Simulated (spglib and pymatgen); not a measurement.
A powder of RbBe₂BO₃F₂ is trigonal.

Simulated powder pattern, Cu Kα1, λ = 1.54056 Å (kinematic, ideal powder, no thermal factors, no anomalous dispersion; the 18 strongest lines at most, above 1 %, up to 2θ = 90°):

```json
[
 {"2θ (°)": "23.36", "I/Imax (%)": "46"},
 {"2θ (°)": "24.55", "I/Imax (%)": "20"},
 {"2θ (°)": "26.10", "I/Imax (%)": "36"},
 {"2θ (°)": "28.89", "I/Imax (%)": "100"},
 {"2θ (°)": "31.78", "I/Imax (%)": "16"},
 {"2θ (°)": "38.55", "I/Imax (%)": "22"},
 {"2θ (°)": "40.30", "I/Imax (%)": "34"},
 {"2θ (°)": "42.31", "I/Imax (%)": "21"},
 {"2θ (°)": "42.51", "I/Imax (%)": "46"},
 {"2θ (°)": "47.10", "I/Imax (%)": "9.8"},
 {"2θ (°)": "48.65", "I/Imax (%)": "9.7"},
 {"2θ (°)": "50.34", "I/Imax (%)": "16"},
 {"2θ (°)": "50.39", "I/Imax (%)": "10"},
 {"2θ (°)": "54.69", "I/Imax (%)": "12"},
 {"2θ (°)": "57.78", "I/Imax (%)": "8.4"},
 {"2θ (°)": "66.36", "I/Imax (%)": "13"},
 {"2θ (°)": "73.26", "I/Imax (%)": "9.9"},
 {"2θ (°)": "82.81", "I/Imax (%)": "9.5"}
]
```

**Question.** What lattice and cell parameters give these lines?

**Answer.** Centring R, a = 4.472 Å, b = 4.472 Å, c = 20.464 Å, α = 90.00°, β = 90.00°, γ = 120.00°. Lines: 23.36° (1 0 -1 1), 24.55° (0 1 -1 2), 26.10° (0006), 28.89° (1 0 -1 4), 31.78° (0 1 -1 5), 38.55° (1 0 -1 7), 40.30° (1 1 -2 0), 42.31° (0 1 -1 8), 42.51° (1 1 -2 3), 47.10° (0 2 -2 1), 48.65° (1 1 -2 6), 50.34° (0 2 -2 4), 50.39° (1 0 -1 10), 54.69° (0 1 -1 11), 57.78° (1 1 -2 9), 66.36° (2 1 -3 4), 73.26° (3 0 -3 0), 82.81° (1 1 -2 15). The structure behind the pattern has space group R32, hexagonal axes (No. 155); the lines alone need not fix it.

Coordinates from mp-7323 of the Materials Project (computed, not measured). By spglib and pymatgen, symprec 0.01 Å.
